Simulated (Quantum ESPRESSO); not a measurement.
**Quantum ESPRESSO run on CoAl (Pm-3m, 2 atoms in the cell): self-consistent single point**

Computed with PBEsol, PseudoDojo standard norm-conserving (PBESOL) pseudopotentials (plane waves; Quantum ESPRESSO 7.5).

The input file:

```fortran
&control
 calculation = 'scf'
 prefix = 'coal'
 outdir = './out'
 pseudo_dir = './'
 verbosity = 'high'
 tprnfor = .true.
 tstress = .true.
/
&system
 ibrav = 1
 A = 2.8514200000
 nat = 2
 ntyp = 2
 ecutwfc = 100
 occupations = 'smearing'
 smearing = 'gaussian'
 degauss = 0.0073499
/
&electrons
 conv_thr = 1.0e-11
 mixing_beta = 0.7
/
ATOMIC_SPECIES
Al    26.9815  Al.upf
Co    58.9332  Co.upf
ATOMIC_POSITIONS crystal
Al    0.5000000000    0.5000000000    0.5000000000
Co    0.0000000000    0.0000000000    0.0000000000
K_POINTS automatic
10 10 10  0 0 0
```

Output, abridged:

```
     G-vector sticks info
     --------------------
     sticks:   dense  smooth     PW     G-vecs:    dense   smooth      PW
     Sum         933     933    285                21247    21247    3575

     bravais-lattice index     =            1
     lattice parameter (alat)  =       5.3884  a.u.
     unit-cell volume          =     156.4517 (a.u.)^3
     number of atoms/cell      =            2
     number of atomic types    =            2
     number of electrons       =        20.00
     number of Kohn-Sham states=           14
     kinetic-energy cutoff     =     100.0000  Ry
     charge density cutoff     =     400.0000  Ry
     scf convergence threshold =      1.0E-11
     mixing beta               =       0.7000
     number of iterations used =            8  plain     mixing
     Exchange-correlation= PBESOL
                           (   1   4  10   8   0   0   0)

     crystal axes: (cart. coord. in units of alat)
               a(1) = (   1.000000   0.000000   0.000000 )
               a(2) = (   0.000000   1.000000   0.000000 )
               a(3) = (   0.000000   0.000000   1.000000 )

     reciprocal axes: (cart. coord. in units 2 pi/alat)
               b(1) = (  1.000000  0.000000  0.000000 )
               b(2) = (  0.000000  1.000000  0.000000 )
               b(3) = (  0.000000  0.000000  1.000000 )

     ./Al.upf
     Pseudo is Norm-conserving + core correction, Zval =  3.0
     Using radial grid of 1876 points,  6 beta functions with:

     ./Co.upf
     Pseudo is Norm-conserving + core correction, Zval = 17.0
     Using radial grid of 1388 points,  6 beta functions with:

     atomic species   valence    mass     pseudopotential
     Al                3.00    26.98150     Al( 1.00)
     Co               17.00    58.93320     Co( 1.00)

     48 Sym. Ops., with inversion, found

     point group O_h (m-3m)
     there are 10 classes
   Cartesian axes

     site n.     atom                  positions (alat units)
         1        Al     tau(   1) = (   0.5000000   0.5000000   0.5000000  )
         2        Co     tau(   2) = (   0.0000000   0.0000000   0.0000000  )

   Crystallographic axes

     site n.     atom                  positions (cryst. coord.)
         1        Al     tau(   1) = (  0.5000000  0.5000000  0.5000000  )
         2        Co     tau(   2) = (  0.0000000  0.0000000  0.0000000  )

     number of k points=    56  Gaussian smearing, width (Ry)=  0.0073
                       cart. coord. in units 2pi/alat
        k(    1) = (   0.0000000   0.0000000   0.0000000), wk =   0.0020000
        k(    2) = (   0.0000000   0.0000000   0.1000000), wk =   0.0120000
        k(    3) = (   0.0000000   0.0000000   0.2000000), wk =   0.0120000
   [... 53 lines left out ...]

     Dense  grid:    21247 G-vectors     FFT dimensions: (  36,  36,  36)

     Initial potential from superposition of free atoms

     starting charge      19.9974, renormalised to      20.0000

     Self-consistent Calculation

     iteration #  1     ecut=   100.00 Ry     beta= 0.70
     Davidson diagonalization with overlap

---- Real-time Memory Report at c_bands before calling an iterative solver
            83 MiB given to the printing process from OS
            51 MiB allocation reported by mallinfo(arena+hblkhd)
------------------
     ethr =  1.00E-02,  avg # of iterations =  4.0

     Threshold (ethr) on eigenvalues was too large:
     Diagonalizing with lowered threshold

     Davidson diagonalization with overlap

---- Real-time Memory Report at c_bands before calling an iterative solver
            87 MiB given to the printing process from OS
            53 MiB allocation reported by mallinfo(arena+hblkhd)
------------------
     ethr =  6.99E-04,  avg # of iterations =  1.5

     total energy              =    -310.31161268 Ry
     estimated scf accuracy    <       0.13318855 Ry

     iteration #  2     ecut=   100.00 Ry     beta= 0.70
     Davidson diagonalization with overlap

---- Real-time Memory Report at c_bands before calling an iterative solver
            91 MiB given to the printing process from OS
            58 MiB allocation reported by mallinfo(arena+hblkhd)
------------------
     ethr =  6.66E-04,  avg # of iterations =  3.0

     total energy              =    -310.21528837 Ry
     estimated scf accuracy    <       1.38414138 Ry

     iteration #  3     ecut=   100.00 Ry     beta= 0.70
     Davidson diagonalization with overlap

---- Real-time Memory Report at c_bands before calling an iterative solver
            91 MiB given to the printing process from OS
            58 MiB allocation reported by mallinfo(arena+hblkhd)
------------------
     ethr =  6.66E-04,  avg # of iterations =  2.6

     total energy              =    -310.38653761 Ry
     estimated scf accuracy    <       0.00111914 Ry

   [... 6 blocks of this kind left out ...]

     iteration # 10     ecut=   100.00 Ry     beta= 0.70
     Davidson diagonalization with overlap

---- Real-time Memory Report at c_bands before calling an iterative solver
            95 MiB given to the printing process from OS
            63 MiB allocation reported by mallinfo(arena+hblkhd)
------------------
     ethr =  5.33E-12,  avg # of iterations =  3.8

     total energy              =    -310.38706263 Ry
     estimated scf accuracy    <          2.6E-09 Ry

     iteration # 11     ecut=   100.00 Ry     beta= 0.70
     Davidson diagonalization with overlap

---- Real-time Memory Report at c_bands before calling an iterative solver
            95 MiB given to the printing process from OS
            63 MiB allocation reported by mallinfo(arena+hblkhd)
------------------
     ethr =  5.33E-12,  avg # of iterations =  2.0

     End of self-consistent calculation

          k = 0.0000 0.0000 0.0000 (  2601 PWs)   bands (ev):

   -79.9433 -43.3572 -43.3572 -43.3572   3.4638  11.5394  11.5394  13.7487
    13.7487  13.7487  20.4706  20.4706  20.4706  23.2914

     occupation numbers
     1.0000   1.0000   1.0000   1.0000   1.0000   1.0000   1.0000   1.0000
     1.0000   1.0000   0.0000   0.0000   0.0000   0.0000

          k = 0.0000 0.0000 0.1000 (  2629 PWs)   bands (ev):

   -79.9430 -43.3613 -43.3569 -43.3569   3.6531  11.5176  11.5910  13.6473
    13.6473  13.7593  18.9554  20.7344  20.7344  23.2671

     occupation numbers
     1.0000   1.0000   1.0000   1.0000   1.0000   1.0000   1.0000   1.0000
     1.0000   1.0000   0.0000   0.0000   0.0000   0.0000

   [... 54 blocks of this kind left out ...]

     the Fermi energy is    14.5126 ev

!    total energy              =    -310.38706263 Ry
     estimated scf accuracy    <          3.2E-13 Ry
     smearing contrib. (-TS)   =      -0.00026457 Ry
     internal energy E=F+TS    =    -310.38679806 Ry

     The total energy is F=E-TS. E is the sum of the following terms:
     one-electron contribution =    -184.27893367 Ry
     hartree contribution      =     103.95110202 Ry
     xc contribution           =     -57.96490796 Ry
     ewald contribution        =    -172.09405845 Ry

     convergence has been achieved in  11 iterations

     Forces acting on atoms (cartesian axes, Ry/au):

     atom    1 type  1   force =     0.00000000    0.00000000    0.00000000
     atom    2 type  2   force =     0.00000000    0.00000000    0.00000000

     Total force =     0.000000     Total SCF correction =     0.000000

          total   stress  (Ry/bohr**3)                   (kbar)     P=      -55.26
  -0.00037565   0.00000000   0.00000000          -55.26        0.00        0.00
   0.00000000  -0.00037565   0.00000000            0.00      -55.26        0.00
   0.00000000   0.00000000  -0.00037565            0.00        0.00      -55.26

   JOB DONE.
```

The run converged in 11 iterations.

The starting cell has typed, rounded lattice constants, without a prior relaxation at this level. Its lattice was rescaled by up to half a per cent. Spin polarisation is off. With a pressure of about -6 GPa the cell is away from its equilibrium volume at this level.
